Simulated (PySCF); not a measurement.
Gas-phase reaction: 3 SnF4 + N2 → 3 SnF2 + 2 NF3

Computed with PySCF and rigid-rotor harmonic-oscillator thermochemistry at 1 bar. † marks an energy on the PBE0/def2-TZVP geometry and frequencies. CCSD(T) freezes the core. All species are closed-shell singlets. Sn: scalar-relativistic def2 core potential, no spin-orbit coupling. CCSD(T) isn't extrapolated to the basis-set limit; its ΔH°(298 K) is 1362.4 kJ in def2-SVP and 1379.5 kJ in def2-TZVPP. The harmonic model lacks anharmonicity and excited electronic states, which grow with temperature; levels with a mode under 35 cm⁻¹ are left out.

ΔH° and ΔS° at 298 K: BLYP/def2-TZVP† 1128 kJ, 201 J/K; CCSD(T)/def2-SVP† 1362 kJ, 201 J/K; CCSD(T)/def2-TZVPP† 1380 kJ, 201 J/K.

### Question
With the heat capacities included, give log10 K (1 bar) at 500, 600, 1200, 1600, 2500 K from BLYP/def2-TZVP†, CCSD(T)/def2-SVP†, CCSD(T)/def2-TZVPP†.

### Answer
```
T (K)  BLYP/def2-TZVP†  CCSD(T)/def2-SVP†  CCSD(T)/def2-TZVPP†
-----  ---------------  -----------------  -------------------
500             -107.5             -132.1               -133.8
600              -88.0             -108.5               -110.0
1200             -39.6              -49.8                -50.6
1600             -27.6              -35.3                -35.8
2500             -14.8              -19.7                -20.1
```
